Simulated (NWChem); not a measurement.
System: C3H7FSi; SMILES C/C=C/[SiH2]F

Input file for NWChem:

```
start job
memory heap 200 mb stack 900 mb global 1100 mb
geometry units angstroms noautosym nocenter noautoz
  C      0.294636     2.936538     0.069872
  C     -0.246739     1.542737     0.200299
  C      0.308771     0.429226    -0.307439
  Si    -0.480511    -1.234005    -0.105645
  F      0.411272    -2.197124     0.846829
  H      1.227052     2.958104    -0.503018
  H      0.485133     3.373421     1.059488
  H     -0.432825     3.593494    -0.425842
  H     -1.178810     1.457904     0.763934
  H      1.242406     0.531311    -0.865456
  H     -0.619173    -1.936261    -1.409375
  H     -1.813067    -1.049533     0.528889
end
basis spherical
  * library 6-31g*
end
dft
  xc m05-2x
  iterations 150
end
cosmo
  do_cosmo_smd true
  solvent water
end
task dft energy
```

The geometry was optimised at B3LYP/6-31G* (spherical d). Solvent: water.

Level: M05-2X/6-31G* with SMD (1 M gas to 1 M solution), gas-phase geometry. Reactions with the solvent are ignored.

Question: What results follow from this input? (M05-2X/6-31G* (spherical d), SMD on the gas-phase geometry.) Quantities: solvation free energy (kcal/mol); cavity-dispersion-structure term (kcal/mol); dipole in solution (D).

Answer: The solvation free energy (kcal/mol) is 0.8, the cavity-dispersion-structure term (kcal/mol) comes out as 4.2 and the dipole in solution (D) is 3.06.
